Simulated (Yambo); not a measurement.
Material: Cs₂PtC₂ (space group P-3m1, No. 164); a = b = 5.7011 Å, c = 5.2127 Å, α = β = 90.00°, γ = 120.00° (5 atoms in the cell). The geometry is that of Materials Project entry mp-505825, symmetrised and not relaxed again.

With norm-conserving LDA (Quantum ESPRESSO, 84 Ry, without SOC), the gap between the mesh's edge points ((0, 0.333, -0.5) → A) is 1.173 eV.

Problem. Estimate the G0W0 gap between the same points from Yambo (3×3×2 Γ-centred k mesh, bands 5 to 206 and a 7 Ry block in the screening, 206 bands in G with the Bruneval-Gonze terminator, plasmon pole fitted at 27.2 eV).

Solution. The correction is 0.855 eV, giving 2.027 eV, 1.7 times the LDA value.  Nearest settings tried, and what they do to the gap: 160 bands in W, 160 bands in G: +6 meV; 6 Ry block (277 vectors against 327): -11 meV; 3×3×4 mesh: -180 meV. So the settings aren't converged at that level. The k mesh is coarse. Spin-orbit coupling is left out, which matters for elements this heavy: edges can move by tenths of an eV.
